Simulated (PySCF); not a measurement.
FSi, SMILES F[Si] (connectivity only; charge and spin as stated), charge +1, multiplicity 1. Heavy atoms are numbered as in [Si:1][F:2].

Geometry: B3LYP-D3(BJ)/def2-TZVPD.

Calculation: HF/def2-TZVPD (PySCF).

Mulliken values depend strongly on the basis, most of all with diffuse functions as here. ESP charges are fitted to the potential on shells at 1.4 to 2.0 van der Waals radii. Atomic charges (e), one atom of each kind:

```tsv
atom	IAO	ESP fit	Mulliken	meta-Löwdin
Si1	1.49	1.13	1.15	?
F2	-0.49	-0.13	-0.15	?
```

Task: Some entries are withheld; supply them. (Estimate from the structure and the level; the computed values follow.)

Result: 
- Si1, meta-Löwdin: 1.44
- F2, meta-Löwdin: -0.44
